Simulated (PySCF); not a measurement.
Gas-phase reaction: 3 (CH₃)₂SiH₂ + C₃H₄ (allene) + CH₃NH₂ ⇌ 3 (CH₃)₃SiH + CH₂NH

Computed with PySCF and rigid-rotor harmonic-oscillator thermochemistry at 1 bar. † marks an energy on the PBE0/def2-TZVP geometry and frequencies; other levels use their own. 6-31G* has spherical d functions here. All species are closed-shell singlets. CH₂NH: computed as isolated molecules; such fragments, hydroxides, amides, oligomers or adducts are transient or little studied in the gas.

PBE/def2-SVP gives ΔH°(298 K) = -243 kJ.

What do HF/6-31G*, ωB97M-V/def2-TZVP†, HF/def2-TZVP† give?

HF/6-31G*: -241 kJ; ωB97M-V/def2-TZVP†: -269 kJ; HF/def2-TZVP†: -227 kJ. For scale, ΔH°(298 K) is -243 kJ at this level, -269 kJ at ωB97M-V/def2-TZVP†, and runs from -280 to -81 kJ over the 18 levels computed († marks an energy on the PBE0/def2-TZVP geometry).
